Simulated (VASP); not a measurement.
# A VASP study of Ca2AsF (revPBE): structure first, properties next, part 2 of 6

Aim: relax Ca2AsF, then compute properties on the relaxed cell. The cell is invented: it takes the structure of a Materials Project entry for Ca2NF (space group 166 there), with some of its atoms replaced by other elements, volume scaled by an estimate. It may not be a known or stable phase.

VASP 6.6.1, plane waves and PAW; the level of theory is named at each step.

So far, gap on the k-mesh (eV): step 2 (rough relaxation of the start cell) 0.866. The relaxed cell has a = 4.183, c = 18.582 Å (conventional setting).

## 3. Relaxing cell and atoms (revPBE)

Level of this step: revPBE; plane waves and PAW (As, Ca_sv, F); invented cell (VASP).

Properties are meant for the cell that this level of theory prefers, so cell and atoms are relaxed first (ISIF = 3) until forces and stress are small; EDIFFG sets the threshold.

INCAR reads:

```
SYSTEM = Ca2AsF
PREC = Accurate
ENCUT = 520
EDIFF = 1E-06
NELM = 100
ISMEAR = 0
SIGMA = 0.05
LREAL = .FALSE.
ALGO = Normal
GGA = RE
NBANDS = 22
LORBIT = 11
LWAVE = .FALSE.
LCHARG = .FALSE.
KPAR = 2
IBRION = 2
NSW = 60
ISIF = 3
EDIFFG = -0.01
```

POSCAR reads:

```
Ca2AsF
1.0
    2.0913968533      1.2074683195      6.1940823859
   -2.0913968533      1.2074683195      6.1940823859
    0.0000000000     -2.4149366390      6.1940823859
As Ca F
1 2 1
Direct
    0.0000000000      0.0000000000      0.0000000000
    0.2507888356      0.2507888356      0.2507888356
    0.7492111644      0.7492111644      0.7492111644
    0.5000000000      0.5000000000      0.5000000000
```

KPOINTS reads:

```
Automatic mesh
0
Gamma
6 6 6
0 0 0
```

The projector-augmented-wave data sets are As, Ca_sv and F (PBE family, release 64).

On the command line:

```bash
> mpirun -np 2 vasp_std
```

The program printed:

```text
[banner, memory and clock lines left out]
running    2 mpi-ranks, on    1 nodes
 distrk:  each k-point on    1 cores,    2 groups
 distr:  one band on    1 cores,    1 groups

 POSCAR found type information on POSCAR AsCaF
 POSCAR found :  3 types and       4 ions
 [... a notice as in an earlier step ...]

 LDA part: xc-table for (Slater+PW92), standard interpolation
 POSCAR, INCAR and KPOINTS ok, starting setup
 FFT: planning ... GRIDC
 FFT: planning ... GRID_SOFT
 FFT: planning ... GRID
 WAVECAR not read
 entering main loop
       N       E                     dE             d eps       ncg     rms          rms(c)
DAV:   1     0.294276739252E+03    0.29428E+03   -0.16025E+04  1408   0.138E+03
DAV:   2     0.701559466311E+01   -0.28726E+03   -0.27534E+03  1576   0.382E+02
DAV:   3    -0.166338090192E+02   -0.23649E+02   -0.23438E+02  2090   0.962E+01
DAV:   4    -0.186526197059E+02   -0.20188E+01   -0.20148E+01  2456   0.204E+01
DAV:   5    -0.186886687572E+02   -0.36049E-01   -0.36045E-01  1940   0.261E+00    0.763E+00
DAV:   6    -0.173818918858E+02    0.13068E+01   -0.47822E+00  1642   0.109E+01    0.395E+00
DAV:   7    -0.172634076985E+02    0.11848E+00   -0.59337E-01  2248   0.478E+00    0.191E+00
DAV:   8    -0.172576372388E+02    0.57705E-02   -0.12260E-01  1772   0.228E+00    0.566E-01
DAV:   9    -0.172690091752E+02   -0.11372E-01   -0.27607E-02  2172   0.112E+00    0.210E-01
DAV:  10    -0.172707511060E+02   -0.17419E-02   -0.17699E-03  1808   0.276E-01    0.994E-02
DAV:  11    -0.172715477585E+02   -0.79665E-03   -0.13634E-03  1618   0.231E-01    0.207E-02
DAV:  12    -0.172715894922E+02   -0.41734E-04   -0.17893E-04  1858   0.756E-02    0.900E-03
DAV:  13    -0.172715886324E+02    0.85980E-06   -0.27074E-05  1802   0.217E-02    0.334E-03
DAV:  14    -0.172715902840E+02   -0.16516E-05   -0.45826E-06  1750   0.138E-02    0.145E-03
DAV:  15    -0.172715902520E+02    0.31957E-07   -0.69597E-07  1258   0.577E-03
   1 F= -.17271590E+02 E0= -.17271590E+02  d E =-.172716E+02
 curvature:   0.00 expect dE= 0.000E+00 dE for cont linesearch  0.000E+00
 trial: gam= 0.00000 g(F)=  0.168E-04 g(S)=  0.627E-02 ort = 0.000E+00 (trialstep = 0.100E+01)
 search vector abs. value=  0.629E-02
 bond charge predicted
       N       E                     dE             d eps       ncg     rms          rms(c)
DAV:   1    -0.173167355718E+02   -0.45145E-01   -0.11988E+00  1456   0.970E+00    0.143E+00
DAV:   2    -0.172832438490E+02    0.33492E-01   -0.17318E-01  1532   0.294E+00    0.571E-01
DAV:   3    -0.172762240865E+02    0.70198E-02   -0.13816E-02  1780   0.109E+00    0.282E-01
DAV:   4    -0.172749505235E+02    0.12736E-02   -0.14249E-02  2366   0.680E-01    0.132E-01
DAV:   5    -0.172749182151E+02    0.32308E-04   -0.58820E-04  1792   0.204E-01    0.775E-02
DAV:   6    -0.172750439663E+02   -0.12575E-03   -0.34345E-04  1980   0.114E-01    0.128E-02
DAV:   7    -0.172750421723E+02    0.17940E-05   -0.32439E-05  2184   0.275E-02    0.138E-02
DAV:   8    -0.172750399860E+02    0.21863E-05   -0.99487E-06  2244   0.186E-02    0.123E-03
DAV:   9    -0.172750398923E+02    0.93681E-07   -0.24438E-07  1100   0.401E-03
   2 F= -.17275040E+02 E0= -.17275040E+02  d E =-.344964E-02
[...]
3 F= -.17275083E+02 E0= -.17275083E+02  d E =-.349256E-02
[...]
4 F= -.17275748E+02 E0= -.17275748E+02  d E =-.665575E-03
 trial-energy change:   -0.000666  1 .order   -0.000667   -0.000871   -0.000464
 step:   2.1960(harm=  2.1960)  dis= 0.00576  next Energy=   -17.276014 (dE=-0.931E-03)
 bond charge predicted
       N       E                     dE             d eps       ncg     rms          rms(c)
DAV:   1    -0.172767928647E+02   -0.10451E-02   -0.14310E-01  1408   0.329E+00    0.240E-01
DAV:   2    -0.172763546259E+02    0.43824E-03   -0.33409E-03  1704   0.509E-01    0.140E-01
DAV:   3    -0.172760108352E+02    0.34379E-03   -0.35658E-04  1868   0.174E-01    0.154E-02
DAV:   4    -0.172760131184E+02   -0.22833E-05   -0.38565E-05  2140   0.415E-02    0.720E-03
DAV:   5    -0.172760140443E+02   -0.92591E-06   -0.15489E-06  1278   0.110E-02
   5 F= -.17276014E+02 E0= -.17276014E+02  d E =-.931233E-03
 curvature:  -1.26 expect dE=-0.228E-04 dE for cont linesearch -0.329E-07
 trial: gam= 0.00412 g(F)=  0.894E-05 g(S)=  0.919E-05 ort = 0.504E-05 (trialstep = 0.126E+01)
 search vector abs. value=  0.182E-04
 reached required accuracy - stopping structural energy minimisation
```

The job ended after 3.4 min (2 MPI ranks of Intel Xeon 6975P-C (Granite Rapids), shared host; peak memory 0.8 GiB).

Parts of OUTCAR (step 3):

```text
  LATTYP: Found a trigonal (rhomboedric) cell.
 ALAT       =     6.6482010457
 COS(alpha) =     0.8020777554

The static configuration has the point symmetry D_3d.

 Found     32 irreducible k-points:

   k-points           NKPTS =     32   k-points in BZ     NKDIM =     32   number of bands    NBANDS=     22

   dimension x,y,z NGX =    50 NGY =   50 NGZ =   50
   dimension x,y,z NGXF=   100 NGYF=  100 NGZF=  100

   ENCUT  =  520.0 eV  38.22 Ry    6.18 a.u.  12.36 12.36 12.36*2*pi/ulx,y,z

   NELECT =      32.0000    total number of electrons

 E-fermi :   2.9716

 k-point     1 :       0.0000    0.0000    0.0000
  band No.  band energies     occupation
    ...
     12      -2.2119      2.00000
     13      -2.2119      2.00000
     14       1.2495      2.00000
     15       2.6825      2.00000
     16       2.6825      2.00000
     17       3.6071      0.00000
     18       5.6631      0.00000
     19       5.6631      0.00000
     20       6.2723      0.00000
     21       6.7327      0.00000
    ...

 k-point     2 :       0.1667   -0.0000   -0.0000
  band No.  band energies     occupation
    ...
     12      -2.2213      2.00000
     13      -2.2209      2.00000
     14       1.3026      2.00000
     15       1.8784      2.00000
     16       2.5737      2.00000
     17       4.0952      0.00000
     18       5.4718      0.00000
     19       6.0061      0.00000
     20       6.5131      0.00000
     21       6.6195      0.00000
    ...

  Total       -0.0033378     -0.0033378     -0.0272013      0.0000000      0.0000000      0.0000000
  in kB       -0.0561075     -0.0561074     -0.4572479      0.0000000      0.0000000      0.0000000
  external PRESSURE =      -0.1898209 kB  Pullay stress =       0.0000000 kB

  energy-cutoff  :      520.00
  volume of cell :       95.31
      direct lattice vectors                 reciprocal lattice vectors
     2.111344234  1.218984939  6.172193983     0.236815954  0.136725780  0.054005648
    -2.111344234  1.218984939  6.172193983    -0.236815954  0.136725780  0.054005648
     0.000000000 -2.437969878  6.172193983     0.000000000 -0.273451560  0.054005648

 POSITION                                       TOTAL-FORCE (eV/Angst)
 -----------------------------------------------------------------------------------
      0.00000      0.00000      0.00000        -0.000000      0.000000     -0.000000
      0.00000      0.00000      4.64877        -0.000000      0.000000     -0.009625
      0.00000      0.00000     13.86781        -0.000000     -0.000000      0.009625
      0.00000      0.00000      9.25829         0.000000      0.000000      0.000000
 -----------------------------------------------------------------------------------
    total drift:                                0.000000     -0.000000      0.000000

  FREE ENERGIE OF THE ION-ELECTRON SYSTEM (eV)
  ---------------------------------------------------
  free  energy   TOTEN  =       -17.2760140443 eV

  energy  without entropy=      -17.2760140443  energy(sigma->0) =      -17.27601404

 total charge
# of ion       s       p       d       tot
------------------------------------------
    1        1.194   1.685   0.003   2.882
    2        2.041   5.845   0.247   8.133
    3        2.041   5.845   0.247   8.133
    4        1.737   4.314   0.000   6.051
--------------------------------------------------
tot          7.013  17.690   0.498  25.200

[... 2 parts as in an earlier step ...]

[... 7 further parts left out ...]
```

CONTCAR:

```
Ca2AsF
   1.00000000000000
     2.1113442339777388    1.2189849388904217    6.1721939828843739
    -2.1113442339777388    1.2189849388904217    6.1721939828843739
     0.0000000000000000   -2.4379698777808434    6.1721939828843739
  As              Ca              F
     1     2     1
Direct
     0.0000000000000000    0.0000000000000000    0.0000000000000000
     0.2510598240282242    0.2510598240282242    0.2510598240282242
     0.7489401759717758    0.7489401759717758    0.7489401759717758
     0.5000000000000000    0.5000000000000000    0.5000000000000000
```

The steps of the relaxation:

```csv
step,energy less that of the first step (eV),largest force (eV/Å),pressure (GPa),volume (Å³)
1,0.0000,0.0132,0.64,93.85
2,-0.0035,0.0483,0.00,95.13
3,-0.0035,0.0563,-0.09,95.31
4,-0.0042,0.0254,-0.06,95.31
5,-0.0044,0.0096,-0.02,95.31
```

```
conventional cell, symmetrised  before   after  change
                         a (Å)   4.183   4.223  +1.0 %
                         b (Å)   4.183   4.223  +1.0 %
                         c (Å)  18.582  18.517  -0.4 %
              volume (Å³/atom)   23.46   23.83  +1.6 %
```

The relaxed structure:

```xyz
4
Lattice="2.1113 1.2190 6.1722 -2.1113 1.2190 6.1722 0.0000 -2.4380 6.1722" Properties=species:S:1:pos:R:3 pbc="T T T"
As    0.0000    0.0000    0.0000
Ca    0.0000    0.0000    4.6488
Ca    0.0000    0.0000   13.8678
F     0.0000    0.0000    9.2583
```

This step gave:

| Property | Result |
| --- | --- |
| irreducible k-points | 32 |
| free energy (TOTEN) | -17.28 eV |
| Fermi energy | 2.972 eV |
| pressure | -0.01898 GPa |
| SCF cycles over all ionic steps | 41 |
| gap on the k-mesh | 0.9246 eV |
| least direct gap on the k-mesh | 0.9246 eV |

It ends with a largest force of 0.010 eV/Å and a pressure of -0.02 GPa.

## 4. Second relaxation

The basis stayed that of the start cell while the cell moved. A rerun from the cell reached resets it; the error of the finite cutoff stays.

INCAR is that of step 3.

POSCAR reads:

```
Ca2AsF
1.0
    2.1113442340      1.2189849389      6.1721939829
   -2.1113442340      1.2189849389      6.1721939829
    0.0000000000     -2.4379698778      6.1721939829
As Ca F
1 2 1
Direct
    0.0000000000      0.0000000000      0.0000000000
    0.2510598240      0.2510598240      0.2510598240
    0.7489401760      0.7489401760      0.7489401760
    0.5000000000      0.5000000000      0.5000000000
```

KPOINTS is that of step 3.

On the command line:

```bash
> mpirun -np 2 vasp_std
```

The program printed:

```text
[... set-up lines as in an earlier step ...]
 entering main loop
       N       E                     dE             d eps       ncg     rms          rms(c)
DAV:   1     0.287784688072E+03    0.28778E+03   -0.15988E+04  1408   0.137E+03
DAV:   2     0.536845367617E+01   -0.28242E+03   -0.27091E+03  1594   0.379E+02
DAV:   3    -0.166611377204E+02   -0.22030E+02   -0.21822E+02  2094   0.934E+01
DAV:   4    -0.186678499957E+02   -0.20067E+01   -0.20028E+01  2474   0.196E+01
DAV:   5    -0.186955115889E+02   -0.27662E-01   -0.27658E-01  1928   0.243E+00    0.767E+00
DAV:   6    -0.173805248621E+02    0.13150E+01   -0.49164E+00  1684   0.109E+01    0.397E+00
DAV:   7    -0.172674832360E+02    0.11304E+00   -0.59674E-01  2258   0.478E+00    0.192E+00
DAV:   8    -0.172629308962E+02    0.45523E-02   -0.12065E-01  1792   0.227E+00    0.566E-01
DAV:   9    -0.172744146460E+02   -0.11484E-01   -0.27684E-02  2140   0.112E+00    0.210E-01
DAV:  10    -0.172761381972E+02   -0.17236E-02   -0.17166E-03  1796   0.269E-01    0.996E-02
DAV:  11    -0.172769528842E+02   -0.81469E-03   -0.14209E-03  1642   0.235E-01    0.198E-02
DAV:  12    -0.172769924975E+02   -0.39613E-04   -0.18455E-04  1864   0.737E-02    0.943E-03
DAV:  13    -0.172769913439E+02    0.11536E-05   -0.31999E-05  1820   0.231E-02    0.340E-03
DAV:  14    -0.172769927790E+02   -0.14351E-05   -0.39386E-06  1712   0.130E-02    0.166E-03
DAV:  15    -0.172769927643E+02    0.14667E-07   -0.88101E-07  1290   0.627E-03
   1 F= -.17276993E+02 E0= -.17276993E+02  d E =-.172770E+02
 curvature:   0.00 expect dE= 0.000E+00 dE for cont linesearch  0.000E+00
 trial: gam= 0.00000 g(F)=  0.717E-05 g(S)=  0.709E-05 ort = 0.000E+00 (trialstep = 0.100E+01)
 search vector abs. value=  0.143E-04
 reached required accuracy - stopping structural energy minimisation
```

Wall time 69 s (2 MPI ranks); peak memory 0.76 GiB.

Parts of OUTCAR (step 4):

```text
  LATTYP: Found a trigonal (rhomboedric) cell.
 ALAT       =     6.6362396972
 COS(alpha) =     0.7975564425

The static configuration has the point symmetry D_3d.

 Found     32 irreducible k-points:

   ENCUT  =  520.0 eV  38.22 Ry    6.18 a.u.  12.34 12.34 12.34*2*pi/ulx,y,z

   NELECT =      32.0000    total number of electrons

 E-fermi :   2.9738

 k-point     1 :       0.0000    0.0000    0.0000
  band No.  band energies     occupation
    ...
     12      -2.2115      2.00000
     13      -2.2115      2.00000
     14       1.2494      2.00000
     15       2.6822      2.00000
     16       2.6822      2.00000
     17       3.6069      0.00000
     18       5.6629      0.00000
     19       5.6629      0.00000
     20       6.2721      0.00000
     21       6.7325      0.00000
    ...

 k-point     2 :       0.1667    0.0000    0.0000
  band No.  band energies     occupation
    ...
     12      -2.2210      2.00000
     13      -2.2206      2.00000
     14       1.3025      2.00000
     15       1.8781      2.00000
     16       2.5733      2.00000
     17       4.0949      0.00000
     18       5.4717      0.00000
     19       6.0059      0.00000
     20       6.5129      0.00000
     21       6.6194      0.00000
    ...

  Total        0.0046092      0.0046092     -0.0233593      0.0000000      0.0000000      0.0000000
  in kB        0.0774798      0.0774797     -0.3926645      0.0000000      0.0000000      0.0000000
  external PRESSURE =      -0.0792350 kB  Pullay stress =       0.0000000 kB

 POSITION                                       TOTAL-FORCE (eV/Angst)
 -----------------------------------------------------------------------------------
      0.00000      0.00000      0.00000         0.000000     -0.000000     -0.000000
      0.00000      0.00000      4.64877         0.000000      0.000000     -0.008619
      0.00000      0.00000     13.86781         0.000000     -0.000000      0.008619
      0.00000      0.00000      9.25829         0.000000      0.000000     -0.000000
 -----------------------------------------------------------------------------------
    total drift:                                0.000000      0.000000     -0.000000

  FREE ENERGIE OF THE ION-ELECTRON SYSTEM (eV)
  ---------------------------------------------------
  free  energy   TOTEN  =       -17.2769927643 eV

  energy  without entropy=      -17.2769927643  energy(sigma->0) =      -17.27699276

 total charge
# of ion       s       p       d       tot
------------------------------------------
    1        1.194   1.685   0.003   2.882
    2        2.041   5.845   0.247   8.133
    3        2.041   5.845   0.247   8.133
    4        1.736   4.314   0.000   6.051
--------------------------------------------------
tot          7.012  17.690   0.498  25.199

[... 5 parts as in an earlier step ...]

[... 7 further parts left out ...]
```

CONTCAR:

```
Ca2AsF
   1.00000000000000
     2.1113442340000002    1.2189849389000000    6.1721939828999997
    -2.1113442340000002    1.2189849389000000    6.1721939828999997
     0.0000000000000000   -2.4379698778000001    6.1721939828999997
  As              Ca              F
     1     2     1
Direct
     0.0000000000000000    0.0000000000000000    0.0000000000000000
     0.2510598240000022    0.2510598240000022    0.2510598240000022
     0.7489401759999978    0.7489401759999978    0.7489401759999978
     0.5000000000000000    0.5000000000000000    0.5000000000000000
```

Little changed from the start: no atom moved by 0.005 Å and no cell edge by 0.1 %.

Numbers from this step:

| Quantity | Value |
| --- | --- |
| Fermi energy | 2.974 eV |
| pressure | -0.007923 GPa |
| SCF cycles over all ionic steps | 15 |
| gap on the k-mesh | 0.9247 eV |
| least direct gap on the k-mesh | 0.9247 eV |

It ends with a largest force of 0.009 eV/Å and a pressure of -0.01 GPa. The volume moved by under 0.01 %: the run met its threshold at the first step.

(Part 2 of 6 ends here.)

[Lines on the potential files, build, host, timing and source positions are cut from VASP's logs without a mark.]

[Logs are printed without paths, hosts, clocks, repeated set-up lines and the standing remarks that a program may print on its own settings, such as how far it seeks lower states.]

[Hosts, paths, dates, database ids (printed as entryN), source tags and the programs' standing remarks are cut or masked in the printed files.]

[A measured line is paired with the nearest computed mode of its activity, which favours agreement.]

[In band tables of VASP the shares of atoms and orbitals are scaled to a sum of 1 inside the atoms' spheres.]
